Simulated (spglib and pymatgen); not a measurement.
**Rb2LiTlBr6: a form to analyse**

The cell below is in an arbitrary setting: basis, origin, orientation and order of atoms are not standard.

```
CELL_PARAMETERS angstrom
      5.54100    -5.54100     0.00000
     11.08200     5.54100     5.54100
      5.54100     0.00000     5.54100
ATOMIC_POSITIONS crystal
  Br 0.35744 0.52136 0.36595
  Br 0.86052 0.02444 0.35979
  Br 0.86052 0.02444 0.85671
  Br 0.35744 0.52136 0.86287
  Br 0.35744 0.02444 0.35979
  Br 0.86052 0.52136 0.86287
  Li 0.10898 0.27290 0.11133
  Rb 0.85898 0.52290 0.36133
  Rb 0.35898 0.02290 0.86133
  Tl 0.60898 0.77290 0.61133
```

Problem. Find the space group, the conventional cell and the occupied Wyckoff positions.

Solution. Cubic, point group m-3m, Pearson symbol cF40; the primitive cell holds 10 atoms. Sites, in one of the equivalent choices of origin:

Space group Fm-3m (No. 225); a = 11.082 Å, b = 11.082 Å, c = 11.082 Å, α = 90.00°, β = 90.00°, γ = 90.00°

```
atom  site  symmetry       x       y       z
----  ----  --------  ------  ------  ------
Rb      8c      -43m  0.2500  0.2500  0.2500
Li      4b      m-3m  0.5000  0.5000  0.5000
Tl      4a      m-3m  0.0000  0.0000  0.0000
Br     24e      4m.m  0.0000  0.0000  0.2515
```

Structure: Materials Project mp-1114027, relaxed with DFT. (spglib and pymatgen; tolerance 0.01 Å.)
